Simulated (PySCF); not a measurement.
Gas-phase reaction: 4 SiOCl2 → Si2O2 + 2 SiCl4 + O2

Energies from PySCF (xtb for GFN2), thermal terms from the rigid-rotor harmonic-oscillator model, ideal gas at 1 bar. † marks an energy on the PBE0/def2-TZVP geometry and frequencies; other levels use their own. MP2 and CCSD(T) freeze the core. 6-31G* has spherical d functions here. Open shells (unrestricted): O2 (multiplicity 3); the rest are closed-shell singlets. GFN2 has no spin-polarisation term. SiOCl2, Si2O2: computed as isolated molecules; such fragments, hydroxides, amides, oligomers or adducts are transient or little studied in the gas. MP2 isn't extrapolated to the basis-set limit. CCSD(T) isn't extrapolated to the basis-set limit.

```tsv
level	ΔH°(298 K), kJ
CCSD(T)/def2-TZVPP†	(withheld)
GFN2-xTB	(withheld)
HF/6-31G*	-120
MP2/def2-SVP†	52
PBE/def2-TZVP†	105
r2SCAN/def2-TZVP†	(withheld)
LDA/def2-TZVP†	(withheld)
ωB97X-V/def2-TZVP†	33
```

Problem. Fill in the missing entries.

Solution. 
- CCSD(T)/def2-TZVPP†, ΔH°(298 K), kJ: 81
- GFN2-xTB, ΔH°(298 K), kJ: 976
- r2SCAN/def2-TZVP†, ΔH°(298 K), kJ: 99
- LDA/def2-TZVP†, ΔH°(298 K), kJ: 95
